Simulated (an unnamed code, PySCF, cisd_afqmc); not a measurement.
System: C2H2Cl2, charge 0, singlet. C2H2Cl2 (SMILES C=C(Cl)Cl).
B3LYP-D3(BJ)/def2-TZVP minimum from the unnamed code:
```
C
C 1 1.3223
H 2 1.0798 1 120.43
H 2 1.0798 3 119.14 1 -180.00
Cl 1 1.7316 2 122.87 3 0.00
Cl 1 1.7316 2 122.87 3 -180.00
```

Atomisation energy term by term, kcal/mol (programs: unnamed code, cisd_afqmc). UHF or UKS for unpaired electrons; spin-orbit terms are left out. Correlated methods leave the cores frozen. Rows without X2C or -DK are non-relativistic. The Monte Carlo rows (phaseless AFQMC, CISD trial, step 0.005/hartree) carry one-sigma bars that omit the constraint's bias. Outlying blocks are dropped, and bars are widened where a walk drifts. Over all cases where full CI ran beside it in this data, AFQMC minus full CI had a median of +0.1 mEh and passed +0.4 mEh in a tenth of the cases. CBS(X,Y): correlation extrapolated as X^-3, Hartree-Fock from the larger set. A bracket is a step between two methods taken in the basis named. '+ core + X2C': CCSD(T) terms for core correlation (cc-pwCVTZ, 1s frozen past Ne) and scalar relativity (cc-pVTZ-DK). For partners of very few electrons the exact lower level stands in for a higher one. The restricted determinant of C2H2Cl2 (C=C(Cl)Cl, singlet) is unstable towards broken spin symmetry in at least one set run.

| term | basis | kcal/mol |
|---|---|---|
| Hartree-Fock | cc-pV(Q+d)Z | 363.90 |
| CCSD correlation | CBS(cc-pV(T+d)Z,cc-pV(Q+d)Z) | 141.05 |
| (T) | CBS(cc-pV(T+d)Z,cc-pV(Q+d)Z) | 14.04 |
| CCSDT(Q) - CCSD(T) | cc-pV(D+d)Z | 0.57 |
| core correlation | cc-pwCVTZ | 2.65 |
| scalar relativity | X2C, cc-pVTZ-DK | -0.70 |
| minus zero-point energy | Hessian by PySCF at B3LYP-D3(BJ)/def2-TZVP | -21.06 |
| sum: D0 |  | 500.4 |

The step beyond CCSD(T) by other levels: AFQMC/CISD in cc-pV(T+d)Z 0.82 ± 0.29 kcal/mol.
